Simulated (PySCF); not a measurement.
Gas-phase reaction: MoO₃ + 4 F₂ → MoOF₄ + 2 F₂O

Method: PySCF energies plus ideal-gas RRHO corrections (1 bar). S°(298 K) at PBE0/def2-TZVP differs from the NASA 1993 table for MoO₃ (+7 J/mol/K); whether the harmonic model or the table's entry is off was not settled. † marks an energy on the PBE0/def2-TZVP geometry and frequencies; other levels use their own. MP2 and CCSD(T) freeze the core. All species are closed-shell singlets. B3LYP is the form with VWN-RPA correlation. Mo: scalar-relativistic def2 core potential, no spin-orbit coupling. MP2 isn't extrapolated to the basis-set limit; its ΔH°(298 K) is -854.9 kJ in def2-SVP and -872.1 kJ in def2-TZVPP. CCSD(T) isn't extrapolated to the basis-set limit; its ΔH°(298 K) is -878.9 kJ in def2-SVP and -907.7 kJ in def2-TZVPP. The harmonic model lacks anharmonicity and excited electronic states, which grow with temperature; levels with a mode under 35 cm⁻¹ are left out. Strong static correlation: MoO₃. Soft modes under 120 cm⁻¹ make the harmonic entropy rough for MoOF₄. Warning, large T1 diagnostic: MoO₃, MoOF₄ (CCSD(T)/def2-TZVPP†).

| level | ΔE electronic, kJ | ΔH°(298 K), kJ | ΔS°(298 K), J/K | ΔG°(1000 K), kJ |
|---|---|---|---|---|
| B3LYP/def2-TZVP† | -962 | -954 | -264 | -696 |
| CCSD(T)/def2-TZVPP† | -915 | -908 | -264 | -649 |
| HF/def2-TZVP† | -1014 | -1007 | -264 | -748 |
| MP2/def2-SVP† | -862 | -855 | -264 | -596 |
| PBE/def2-SVP | -1007 | -1000 | -261 | -746 |
| PBE0/def2-QZVP† | -1000 | -992 | -264 | -734 |
| r2SCAN/def2-TZVP† | -1016 | -1009 | -264 | -750 |
| ωB97M-V/def2-TZVP† | -989 | -981 | -264 | -723 |
ΔH° is lowest at r2SCAN/def2-TZVP† and highest at MP2/def2-SVP†. No reference value is set beside these.
